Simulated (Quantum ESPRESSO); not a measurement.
Output of a Quantum ESPRESSO run (abridged):

```
     Message from routine setup:
     using ibrav=0 with symmetry is DISCOURAGED, use correct ibrav instead
     G-vector sticks info
     --------------------
     sticks:   dense  smooth     PW     G-vecs:    dense   smooth      PW
     Sum        1085     545    169                33123    11673    2051

     bravais-lattice index     =            0
     lattice parameter (alat)  =       5.2938  a.u.
     unit-cell volume          =     186.3978 (a.u.)^3
     number of atoms/cell      =            2
     number of atomic types    =            2
     number of electrons       =        38.00
     number of Kohn-Sham states=           23
     kinetic-energy cutoff     =      60.0000  Ry
     charge density cutoff     =     480.0000  Ry
     scf convergence threshold =      1.0E-10
     mixing beta               =       0.4000
     number of iterations used =            8  plain     mixing
     Exchange-correlation= PBE
                           (   1   4   3   4   0   0   0)

     crystal axes: (cart. coord. in units of alat)
               a(1) = (   1.000000   0.000000   0.000000 )
               a(2) = (   0.000000   1.000000   0.000000 )
               a(3) = (   0.000000   0.000000   1.256397 )

     reciprocal axes: (cart. coord. in units 2 pi/alat)
               b(1) = (  1.000000  0.000000  0.000000 )
               b(2) = (  0.000000  1.000000  0.000000 )
               b(3) = (  0.000000  0.000000  0.795927 )

     ./Cu_pbe_v1.2.uspp.F.UPF
     Pseudo is Ultrasoft + core correction, Zval = 19.0
     Using radial grid of  867 points,  6 beta functions with:
     Q(r) pseudized with  8 coefficients,  rinner =    1.150   1.150   1.150
                                                       1.150   1.150

     ./Au_ONCV_PBE-1.0.oncvpsp.upf
     Pseudo is Norm-conserving, Zval = 19.0
     Using radial grid of 1278 points,  8 beta functions with:

     atomic species   valence    mass     pseudopotential
     Cu               19.00    63.54600     Cu( 1.00)
     Au               19.00   196.96660     Au( 1.00)

     16 Sym. Ops., with inversion, found

   Cartesian axes

     site n.     atom                  positions (alat units)
         1        Cu     tau(   1) = (   0.5000000   0.5000000   0.6281983  )
         2        Au     tau(   2) = (   0.0000000   0.0000000   0.0000000  )

     number of k points=    75  Marzari-Vanderbilt smearing, width (Ry)=  0.0037
                       cart. coord. in units 2pi/alat
        k(    1) = (   0.0000000   0.0000000   0.0000000), wk =   0.0030864
        k(    2) = (   0.0000000   0.0000000   0.0994909), wk =   0.0061728
        k(    3) = (   0.0000000   0.0000000   0.1989818), wk =   0.0061728
   [... 72 lines left out ...]

     Dense  grid:    33123 G-vectors     FFT dimensions: (  40,  40,  48)

     Smooth grid:    11673 G-vectors     FFT dimensions: (  27,  27,  36)

     Initial potential from superposition of free atoms

     starting charge      36.9999, renormalised to      38.0000

     Self-consistent Calculation

     iteration #  1     ecut=    60.00 Ry     beta= 0.40
     Davidson diagonalization with overlap
     ethr =  1.00E-02,  avg # of iterations =  3.4

     total energy              =    -678.10557888 Ry
     estimated scf accuracy    <       1.06787713 Ry

     iteration #  2     ecut=    60.00 Ry     beta= 0.40
     Davidson diagonalization with overlap
     ethr =  2.81E-03,  avg # of iterations =  2.1

     total energy              =    -678.23383506 Ry
     estimated scf accuracy    <       1.08011906 Ry

     iteration #  3     ecut=    60.00 Ry     beta= 0.40
     Davidson diagonalization with overlap
     ethr =  2.81E-03,  avg # of iterations =  2.1

     total energy              =    -678.45083126 Ry
     estimated scf accuracy    <       0.13705494 Ry

   [... 11 blocks of this kind left out ...]

     iteration # 15     ecut=    60.00 Ry     beta= 0.40
     Davidson diagonalization with overlap
     ethr =  4.74E-13,  avg # of iterations =  3.0

     total energy              =    -678.46007414 Ry
     estimated scf accuracy    <          1.8E-10 Ry

     iteration # 16     ecut=    60.00 Ry     beta= 0.40
     Davidson diagonalization with overlap
     ethr =  4.62E-13,  avg # of iterations =  2.0

     End of self-consistent calculation

          k = 0.0000 0.0000 0.0000 (  1489 PWs)   bands (ev):

   -92.3429 -86.1973 -49.7524 -49.7375 -49.7375 -37.4906 -37.4534 -37.4534
     9.7315  13.0680  13.2100  15.7049  15.7049  16.7359  17.1420  17.8669
    18.3077  18.5541  18.5541  22.6879  29.3609  29.6976  29.6976

          k = 0.0000 0.0000 0.0995 (  1477 PWs)   bands (ev):

   -92.3429 -86.1973 -49.7525 -49.7375 -49.7375 -37.4921 -37.4533 -37.4533
     9.9441  13.1139  13.2913  15.7408  15.7408  16.7755  17.0731  17.8152
    18.2616  18.4080  18.4080  21.5113  30.1222  30.1222  30.8409

   [... 73 blocks of this kind left out ...]

     the Fermi energy is    20.1780 ev

!    total energy              =    -678.46007414 Ry
     estimated scf accuracy    <          2.9E-12 Ry
     smearing contrib. (-TS)   =      -0.00002031 Ry
     internal energy E=F+TS    =    -678.46005383 Ry

     The total energy is F=E-TS. E is the sum of the following terms:
     one-electron contribution =    -353.51290894 Ry
     hartree contribution      =     199.24960422 Ry
     xc contribution           =     -64.29088920 Ry
     ewald contribution        =    -459.90585991 Ry

     convergence has been achieved in  16 iterations

     Forces acting on atoms (cartesian axes, Ry/au):

     atom    1 type  1   force =     0.00000000    0.00000000    0.00000000
     atom    2 type  2   force =     0.00000000    0.00000000    0.00000000

     Total force =     0.000000     Total SCF correction =     0.000000

          total   stress  (Ry/bohr**3)                   (kbar)     P=      138.49
   0.00088440   0.00000000   0.00000000          130.10        0.00        0.00
   0.00000000   0.00088440   0.00000000            0.00      130.10        0.00
   0.00000000   0.00000000   0.00105543            0.00        0.00      155.26

   JOB DONE.
```

Reconstruct the input of this run.

Other spellings and defaults could give the same log, and not every line can be read from it. The input that was run (DFT, PBE, plane waves, SSSP 1.1.2 efficiency (PBE) pseudopotentials):

```fortran
&control
  calculation = 'scf'
  prefix = 'CuAu'
  outdir = './work'
  pseudo_dir = './'
  tprnfor = .true.
  tstress = .true.
/
&system
  ibrav = 0
  celldm(1) = 5.2938466402
  nat = 2
  ntyp = 2
  ecutwfc = 60
  ecutrho = 480
  occupations = 'smearing'
  smearing = 'marzari-vanderbilt'
  degauss = 0.0036749
/
&electrons
  conv_thr = 1.0d-10
  mixing_beta = 0.4
/
ATOMIC_SPECIES
Cu    63.5460  Cu_pbe_v1.2.uspp.F.UPF
Au   196.9666  Au_ONCV_PBE-1.0.oncvpsp.upf
ATOMIC_POSITIONS angstrom
Cu    1.4006915000    1.4006915000    1.7598240000
Au    0.0000000000    0.0000000000    0.0000000000
K_POINTS automatic
9 9 8  0 0 0
CELL_PARAMETERS alat
   1.0000000000     0.0000000000     0.0000000000
   0.0000000000     1.0000000000     0.0000000000
   0.0000000000     0.0000000000     1.2563965727
```

The starting cell comes from a database of computed structures (which also holds hypothetical and non-ambient phases and stackings), without a prior relaxation at this level. Its lattice was rescaled by a random factor within 2.5 % of one. Spin polarisation is off. With a pressure of about 14 GPa the cell is away from its equilibrium volume at this level.
